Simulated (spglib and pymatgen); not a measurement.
## La$_{2}$InSi$_{2}$ in Pbam

Space group Pbam (No. 55); a = 7.7172 Å, b = 14.9365 Å, c = 4.4388 Å, α = β = γ = 90.00°

```csv
atom,site,symmetry,x,y,z
La,4h,..m,0.2508,0.4647,0.5000
La,4h,..m,0.1121,0.2169,0.5000
In,4g,..m,0.4353,0.1238,0.0000
Si,4g,..m,0.0511,0.0760,0.0000
Si,4g,..m,0.3213,0.3166,0.0000
```

Problem. How many optical modes are there at Γ, of which symmetry, and which show in IR and Raman spectra?

Solution. Point group mmm, 20 atoms in the primitive cell, 60 modes. Γ = 10Ag + 10B1g + 5B2g + 5B3g + 5Au + 5B1u + 10B2u + 10B3u. Acoustic: B1u + B2u + B3u. IR active: 4B1u + 9B2u + 9B3u. Raman active: 10Ag + 10B1g + 5B2g + 5B3g. Silent: 5Au. (Labels as in phonopy's character tables, standard setting.)

Problem. Which tensor components does the point group allow?

Solution. Point group: mmm
Centre of inversion: yes
Chiral (Sohncke) group: no
Spontaneous polarisation: forbidden
Dielectric tensor: 3 independent; non-zero ε11, ε22, ε33
Piezoelectric tensor: all zero
Elastic tensor: 9 independent; non-zero C11, C12, C13, C22, C23, C33, C44, C55, C66

(Cartesian frame: a along x, b in the xy plane; Voigt indices.)

Structure: Materials Project mp-1105259, relaxed with DFT. By spglib and pymatgen, symprec 0.01 Å.
